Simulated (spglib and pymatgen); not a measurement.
# Y₂Si₃Rh structure problem

An unreduced description of a crystal follows.

```cif
data_Rh4Si12Y8
_chemical_formula_sum 'Rh4 Si12 Y8'
_space_group_name_H-M_alt 'P 1'
_space_group_IT_number 1
_cell_length_a 8.18049
_cell_length_b 11.40195
_cell_length_c 11.40195
_cell_angle_alpha 42.045
_cell_angle_beta 68.978
_cell_angle_gamma 44.155
loop_
_space_group_symop_operation_xyz
  'x, y, z'
loop_
_atom_site_label
_atom_site_type_symbol
_atom_site_fract_x
_atom_site_fract_y
_atom_site_fract_z
_atom_site_occupancy
Rh1 Rh 0.66771 0.86765 0.96150 1
Rh2 Rh 0.27060 0.59809 0.29483 1
Rh3 Rh 0.83438 0.03431 0.29483 1
Rh4 Rh 0.10393 0.43143 0.96150 1
Si1 Si 0.80275 0.56620 0.29431 1
Si2 Si 0.63661 0.39848 0.96203 1
Si3 Si 0.13555 0.89954 0.96203 1
Si4 Si 0.80275 0.06541 0.79510 1
Si5 Si 0.13582 0.89927 0.46124 1
Si6 Si 0.13555 0.40033 0.46124 1
Si7 Si 0.63661 0.89927 0.46124 1
Si8 Si 0.63476 0.40033 0.46124 1
Si9 Si 0.80248 0.56647 0.79510 1
Si10 Si 0.30169 0.56647 0.79510 1
Si11 Si 0.30354 0.06541 0.79510 1
Si12 Si 0.30169 0.06726 0.29431 1
Y1 Y 0.71915 0.48287 0.62817 1
Y2 Y 0.22774 0.46570 0.64534 1
Y3 Y 0.23632 0.47428 0.13675 1
Y4 Y 0.21915 0.98287 0.62817 1
Y5 Y 0.70198 0.99145 0.11958 1
Y6 Y 0.22774 0.99145 0.11958 1
Y7 Y 0.71057 0.00004 0.61100 1
Y8 Y 0.71057 0.47428 0.13675 1
```

Task: Determine the space group and list the independent atoms.

Result: Hexagonal, point group 6/mmm, Pearson symbol hP24; the primitive cell holds 24 atoms. Sites, in one of the equivalent choices of origin:

Space group P6₃/mmc (No. 194); a = b = 8.1805 Å, c = 7.9425 Å, α = β = 90.00°, γ = 120.00°

| atom | site | symmetry | x | y | z |
|---|---|---|---|---|---|
| Y | 2b | -6m2 | 0.0000 | 0.0000 | 0.2500 |
| Y | 6h | mm2 | 0.5086 | 0.0172 | 0.2500 |
| Si | 12k | .m. | 0.1669 | 0.3339 | 0.0005 |
| Rh | 4f | 3m. | 0.3333 | 0.6667 | 0.0319 |

Structure: Materials Project mp-1190773, relaxed with DFT. Worked out with spglib and pymatgen to 0.01 Å.
